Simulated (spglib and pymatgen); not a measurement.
This cell was written in a non-standard basis with a shifted origin.

```
CELL_PARAMETERS angstrom
     -2.21044     7.68255     4.82666
      4.95699    -2.79823     0.01093
     -2.02228     7.97007    -6.89891
ATOMIC_POSITIONS crystal
  Ba 0.11776 0.18887 0.96728
  Ba 0.93314 0.50425 0.46728
  Ba 0.61776 0.32423 0.10264
  Ba 0.43314 0.63961 0.60264
  O  0.86845 0.35743 0.88515
  O  0.45883 0.66398 0.86619
  O  0.95883 0.00152 0.20373
  O  0.68245 0.47105 0.68477
  O  0.95883 0.53126 0.20373
  O  0.18245 0.17143 0.38515
  O  0.23788 0.92710 0.08539
  O  0.45883 0.19372 0.86619
  O  0.73788 0.82624 0.98453
  O  0.81302 0.00224 0.58539
  O  0.09207 0.63476 0.70373
  O  0.59207 0.29722 0.36619
  O  0.09207 0.16450 0.70373
  O  0.36845 0.65705 0.18477
  O  0.59207 0.82696 0.36619
  O  0.31302 0.90138 0.48453
  Se 0.46102 0.91372 0.34887
  Se 0.58988 0.54258 0.84887
  Se 0.08988 0.91476 0.22105
  Se 0.96102 0.28590 0.72105
```

### Question
Find the space group, the conventional cell and the occupied Wyckoff positions.

### Answer
Orthorhombic, point group mmm, Pearson symbol oP24; the primitive cell holds 24 atoms. Sites, in one of the equivalent choices of origin:

Space group Pnma (No. 62); a = 9.100 Å, b = 5.692 Å, c = 7.403 Å, α = β = γ = 90.00°

```json
[
 {"atom": "Ba", "site": "4c", "symmetry": ".m.", "x": "0.1823", "y": "0.2500", "z": "0.1577"},
 {"atom": "Se", "site": "4c", "symmetry": ".m.", "x": "0.0639", "y": "0.2500", "z": "0.6856"},
 {"atom": "O", "site": "8d", "symmetry": "1", "x": "0.0812", "y": "0.0149", "z": "0.8166"},
 {"atom": "O", "site": "4c", "symmetry": ".m.", "x": "0.1002", "y": "0.7500", "z": "0.4070"},
 {"atom": "O", "site": "4c", "symmetry": ".m.", "x": "0.1996", "y": "0.2500", "z": "0.5376"}
]
```

The structure is the DFT-relaxed one (GGA, GGA+U or r2SCAN) of Materials Project entry mp-12010. Analysis: spglib and pymatgen, 0.01 Å.
